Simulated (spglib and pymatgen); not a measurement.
**Lu7Te: one structure**

```yaml
crystal:
  lattice:
    - [1.87332, -6.11419, 0.00000]
    - [1.87332, 6.11419, 0.00000]
    - [0.00000, 0.00000, 19.74657]
  atoms:
    - { symbol: Lu, position: [0.98234, 0.01766, 0.39174] }
    - { symbol: Lu, position: [0.01766, 0.98234, 0.60826] }
    - { symbol: Lu, position: [0.01766, 0.98234, 0.89174] }
    - { symbol: Lu, position: [0.98234, 0.01766, 0.10826] }
    - { symbol: Lu, position: [0.75404, 0.24596, 0.85498] }
    - { symbol: Lu, position: [0.24596, 0.75404, 0.14502] }
    - { symbol: Lu, position: [0.24596, 0.75404, 0.35498] }
    - { symbol: Lu, position: [0.75404, 0.24596, 0.64502] }
    - { symbol: Lu, position: [0.64345, 0.35655, 0.48815] }
    - { symbol: Lu, position: [0.35655, 0.64345, 0.51185] }
    - { symbol: Lu, position: [0.35655, 0.64345, 0.98815] }
    - { symbol: Lu, position: [0.64345, 0.35655, 0.01185] }
    - { symbol: Lu, position: [0.56204, 0.43796, 0.25000] }
    - { symbol: Lu, position: [0.43796, 0.56204, 0.75000] }
    - { symbol: Te, position: [0.85214, 0.14786, 0.25000] }
    - { symbol: Te, position: [0.14786, 0.85214, 0.75000] }
```

Give the reciprocal lattice vectors (with 2π) and the volume of the Brillouin zone.

rows in 1/Å:
```
 1.6770  -0.5138   0.0000
 1.6770   0.5138   0.0000
 0.0000   0.0000   0.3182
```

Zone volume 0.5484 Å⁻³.

How many irreducible k-points remain of a Γ-centred 12×12×3 mesh, with time reversal?

86 of 432.

Coordinates from mp-542388 of the Materials Project (computed, not measured). Worked out with spglib and pymatgen to 0.01 Å.
